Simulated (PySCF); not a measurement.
A structure optimised at r2SCAN-D4/def2-TZVP, used in a PySCF frequency run:

```xyz
6

Si    -0.0679    -0.7310    -0.1746
O      1.5272    -0.7180    -0.5310
Cl    -0.7220     1.1304     0.4118
H     -0.7599    -1.1041    -1.4201
H     -0.3811    -1.6452     0.9465
H      2.1491    -0.4890     0.1653
```

Question: Write its SMILES and formula.

Answer: O[SiH2]Cl, ClH3OSi

Question: What are its rotational constants (standard atomic weights)?

Answer: 19.800, 4.0085, 3.4965 GHz
